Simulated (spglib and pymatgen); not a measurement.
**MnCu$_{2}$SnTe$_{4}$ in I-42m**

Space group I-42m (No. 121); a = 6.1969 Å, b = 6.1969 Å, c = 12.3831 Å, α = 90.00°, β = 90.00°, γ = 90.00°

```csv
atom,site,symmetry,x,y,z
Mn,2a,-42m,0.0000,0.0000,0.0000
Cu,4d,-4..,0.0000,0.5000,0.2500
Sn,2b,-42m,0.0000,0.0000,0.5000
Te,8i,..m,0.2598,0.2598,0.3622
```

The cell is strained by +2 % along [010]; perpendicular directions and fractional coordinates are kept.

**Question.** Which space group has the crystal after this change?

**Answer.** Orthorhombic, point group 222 (order 4, from 8), Pearson symbol oI16. Geometry alone; nothing is said of energy. Sites in one of the equivalent settings:

Space group I222 (No. 23); a = 6.197 Å, b = 6.321 Å, c = 12.383 Å, α = β = γ = 90.00°

| atom | site | symmetry | x | y | z |
|---|---|---|---|---|---|
| Mn | 2a | 222 | 0.0000 | 0.0000 | 0.0000 |
| Cu | 4j | ..2 | 0.0000 | 0.5000 | 0.2500 |
| Sn | 2c | 222 | 0.0000 | 0.0000 | 0.5000 |
| Te | 8k | 1 | 0.2598 | 0.2598 | 0.3622 |

Structure: Materials Project mp-1025532, relaxed with DFT. Worked out with spglib and pymatgen to 0.01 Å.
